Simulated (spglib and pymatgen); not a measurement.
## NdCoGe in P4/nmm

```cif
data_Co2Ge2Nd2
_chemical_formula_sum 'Nd2 Co2 Ge2'
_space_group_name_H-M_alt 'P4/nmm :1'
_space_group_IT_number 129
_space_group_name_Hall 'P 4ab 2ab -1ab'
_cell_length_a 4.29065
_cell_length_b 4.29065
_cell_length_c 6.55030
_cell_angle_alpha 90.000
_cell_angle_beta 90.000
_cell_angle_gamma 90.000
loop_
_space_group_symop_operation_xyz
  'x, y, z'
  '-y+1/2, x+1/2, z'
  '-x, -y, z'
  'y+1/2, -x+1/2, z'
  'x+1/2, -y+1/2, -z'
  '-y, -x, -z'
  '-x+1/2, y+1/2, -z'
  'y, x, -z'
  '-x+1/2, -y+1/2, -z'
  'y, -x, -z'
  'x+1/2, y+1/2, -z'
  '-y, x, -z'
  '-x, y, z'
  'y+1/2, x+1/2, z'
  'x, -y, z'
  '-y+1/2, -x+1/2, z'
loop_
_atom_site_label
_atom_site_type_symbol
_atom_site_symmetry_multiplicity
_atom_site_Wyckoff_symbol
_atom_site_fract_x
_atom_site_fract_y
_atom_site_fract_z
_atom_site_occupancy
Nd1 Nd 2 c 0.50000 0.00000 0.30508 1
Co1 Co 2 a 0.00000 0.00000 0.00000 1
Ge1 Ge 2 c 0.00000 0.50000 0.18974 1
```

Describe the stacking of atomic layers parallel to (100) and the surface mesh of an ideal cut.

Surface mesh 4.291 Å × 6.550 Å, angle 90.0°, area 28.11 Å². The stacking repeats (up to a lateral shift) every 4.291 Å. Layers (atoms within 0.1 Å grouped), per mesh:

```
layer  height (Å)     atoms  gap to next (Å)
-----  ----------  --------  ---------------
1            0.00  Co Ge Nd             2.15
2            2.15  Co Ge Nd             2.15
```

The structure is the DFT-relaxed one (GGA, GGA+U or r2SCAN) of Materials Project entry mp-20531. Analysis: spglib and pymatgen, 0.01 Å.
